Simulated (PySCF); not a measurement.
Gas-phase reaction: 2 BH + H2 ⇌ 2 BH2

Method: PySCF energies plus ideal-gas RRHO corrections (1 bar). Table values come from the NASA 1993 polynomials. After a fit of one offset per element over all species, the range-separated, M06-2X, PBE0/def2-QZVP and CCSD(T)/def2-TZVPP enthalpies, where run, lie to one side of the table for BH2 (+121 kJ/mol): a fault of the table's entry, another state or a shared error of the levels is possible; this was not checked at source. † marks an energy on the PBE0/def2-TZVP geometry and frequencies; other levels use their own. 6-31G* has spherical d functions here. Open shells (unrestricted): BH2 (multiplicity 2); the rest are closed-shell singlets. For this reaction the table lies outside the span of B3LYP, CCSD(T), M06-2X, MP2, PBE0, r2SCAN, ωB97M-V, ωB97X-V in their largest bases here; which side is off was not settled. The table's entry may be an old estimate for BH, BH2 (not checked at source).

| level | ΔH°(298 K), kJ |
|---|---|
| table | -483.6 |
| BLYP/def2-TZVP† | -269.8 |
| HF/6-31G* | (withheld) |
| HF/def2-TZVP† | (withheld) |
| M06-2X/def2-TZVP† | (withheld) |
| PBE/def2-SVP | (withheld) |
| PBE0/def2-QZVP† | -315.1 |
| LDA/def2-TZVP† | -324.7 |

Q: Complete the blanks.

A: 
- HF/6-31G*, ΔH°(298 K), kJ: -339.4
- HF/def2-TZVP†, ΔH°(298 K), kJ: -320.8
- M06-2X/def2-TZVP†, ΔH°(298 K), kJ: -275.2
- PBE/def2-SVP, ΔH°(298 K), kJ: -316.9
